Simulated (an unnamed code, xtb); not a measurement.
Bond length: GFN2-xTB against B3LYP (VWN5) for 12 species with C–H bonds (Å; each level at its own relaxed geometries; xtb for GFN2-xTB; the unnamed code for the rest; where no basis is named, def2-TZVP; DFT functionals carry a dispersion term only where D3 is named).

```json
[
 {"species": "CH7ClSi2 (SMILES C[SiH2][SiH2]Cl), singlet", "quantity": "mean C–H bond", "GFN2-xTB": "1.087"},
 {"species": "CH9NSi2 (SMILES [SiH3]CN[SiH3]), singlet", "quantity": "mean C–H bond", "GFN2-xTB": "1.096"},
 {"species": "C2H6Cl2Si (SMILES C[Si@H](Cl)CCl), singlet", "quantity": "mean C–H bond", "GFN2-xTB": "1.087"},
 {"species": "C5H10Si, C[SiH]1CC=CC1 (Cs), singlet", "quantity": "mean C–H bond", "GFN2-xTB": "1.087"},
 {"species": "CH(SiH3)3, singlet", "quantity": "mean C–H bond", "GFN2-xTB": "1.095"},
 {"species": "CH8OSi2 (SMILES CO[SiH2][SiH3]), singlet", "quantity": "mean C–H bond", "GFN2-xTB": "1.092"},
 {"species": "C2H8GaN (SMILES C[NH][GaH][CH3]), singlet", "quantity": "mean C–H bond", "GFN2-xTB": "1.094"},
 {"species": "CH4Cl2Si (SMILES C[SiH](Cl)Cl), singlet", "quantity": "mean C–H bond", "GFN2-xTB": "1.087"},
 {"species": "BH3(SMe2), singlet", "quantity": "mean C–H bond", "GFN2-xTB": "1.085"},
 {"species": "[Ga(Me)2(NH3)]+, singlet", "quantity": "mean C–H bond", "GFN2-xTB": "1.093"},
 {"species": "C2H7NSi (SMILES [H]/N=C\\[SiH2]C), singlet", "quantity": "mean C–H bond", "GFN2-xTB": "1.088"},
 {"species": "C2H6Si (SMILES C=C[SiH3]), singlet", "quantity": "mean C–H bond", "GFN2-xTB": "1.081"}
]
```

Task: In which direction, and by how much, should these GFN2-xTB values differ from B3LYP (VWN5)?

Result: Over these rows GFN2-xTB lies above B3LYP (VWN5) in 2 and below it in 10. Mean signed difference -0.003 Å (median -0.003), mean absolute 0.004 Å. Range: -0.006 (C2H7NSi (SMILES [H]/N=C\[SiH2]C), singlet) to +0.002 ([Ga(Me)2(NH3)]+, singlet); nearest: C2H8GaN (SMILES C[NH][GaH][CH3]), singlet.

| species | quantity | GFN2-xTB | PBE | B3LYP (VWN5) | GFN2-xTB − B3LYP (VWN5) |
|---|---|---|---|---|---|
| C2H7NSi (SMILES [H]/N=C\[SiH2]C), singlet | mean C–H bond | 1.088 | 1.101 | 1.094 | -0.006 |
| CH7ClSi2 (SMILES C[SiH2][SiH2]Cl), singlet | mean C–H bond | 1.087 | 1.099 | 1.092 | -0.005 |
| C5H10Si, C[SiH]1CC=CC1 (Cs), singlet | mean C–H bond | 1.087 | 1.100 | 1.092 | -0.005 |
| CH4Cl2Si (SMILES C[SiH](Cl)Cl), singlet | mean C–H bond | 1.087 | 1.099 | 1.092 | -0.005 |
| C2H6Si (SMILES C=C[SiH3]), singlet | mean C–H bond | 1.081 | 1.095 | 1.087 | -0.005 |
| BH3(SMe2), singlet | mean C–H bond | 1.085 | 1.097 | 1.089 | -0.004 |
| C2H6Cl2Si (SMILES C[Si@H](Cl)CCl), singlet | mean C–H bond | 1.087 | 1.099 | 1.091 | -0.003 |
| CH(SiH3)3, singlet | mean C–H bond | 1.095 | 1.105 | 1.098 | -0.003 |
| CH9NSi2 (SMILES [SiH3]CN[SiH3]), singlet | mean C–H bond | 1.096 | 1.106 | 1.098 | -0.002 |
| CH8OSi2 (SMILES CO[SiH2][SiH3]), singlet | mean C–H bond | 1.092 | 1.102 | 1.094 | -0.002 |
| C2H8GaN (SMILES C[NH][GaH][CH3]), singlet | mean C–H bond | 1.094 | 1.101 | 1.093 | +0.001 |
| [Ga(Me)2(NH3)]+, singlet | mean C–H bond | 1.093 | 1.099 | 1.091 | +0.002 |

B3LYP (VWN5) is itself an approximate functional, so these are differences between two approximations. How the rows were picked: each rests on the lowest structure that B3LYP (VWN5) found for a species, here main-group singlets alone whose bonds of this kind lie within 0.06 Å of each other, and only if it has the bonds drawn (isomer and cluster sets apart). 36 such values of this class stand on points that pass the checks (modes over 15 cm⁻¹, clear bonding, no singlet with degenerate open orbitals and, where defined, T1 under 0.022 for singlets or 0.03 for open shells and <S²> within 0.1 of the pure value); species with a large T1 in CCSD(T) are not taken. For 23 of them GFN2-xTB reaches like points (same bonds, angles within 12°, torsions within 30°, angle sums at three-coordinate atoms within 8°) that pass too; the other 13 are left out, so the spread may be understated. These 12, one a species, are a random draw from those not tabulated elsewhere. Differences are taken before rounding.
